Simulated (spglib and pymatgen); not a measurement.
## CeZnNi₄: a form to analyse

Space group P-6m2 (No. 187); a = b = 4.990 Å, c = 3.893 Å, α = β = 90.00°, γ = 120.00°

| atom | site | symmetry | x | y | z |
|---|---|---|---|---|---|
| Ce | 1a | -6m2 | 0.0000 | 0.0000 | 0.0000 |
| Zn | 1c | -6m2 | 0.3333 | 0.6667 | 0.0000 |
| Ni | 1e | -6m2 | 0.6667 | 0.3333 | 0.0000 |
| Ni | 3k | mm2 | 0.5029 | 0.0057 | 0.5000 |

Question: Which reflections appear in the electron diffraction pattern down [210]?

Answer: one of each Friedel pair, out to 0.95 1/Å (kinematic intensities, thin crystal, no double diffraction; above 0.5 % of the strongest):

```tsv
hkl	g (1/Å)	d (Å)	I (%)
001	0.257	3.893	6.8
1 -2 0	0.401	2.495	28
1 -2 1	0.476	2.101	58
1 -2 -1	0.476	2.101	58
002	0.514	1.947	100
1 -2 2	0.652	1.535	11
1 -2 -2	0.652	1.535	11
003	0.771	1.298	0.7
2 -4 0	0.802	1.248	41
2 -4 1	0.842	1.188	0.6
2 -4 -1	0.842	1.188	0.6
1 -2 3	0.869	1.151	17
1 -2 -3	0.869	1.151	17
2 -4 2	0.952	1.050	28
2 -4 -2	0.952	1.050	28
```

Structure: Materials Project mp-1226673, relaxed with DFT. Worked out with spglib and pymatgen to 0.01 Å.
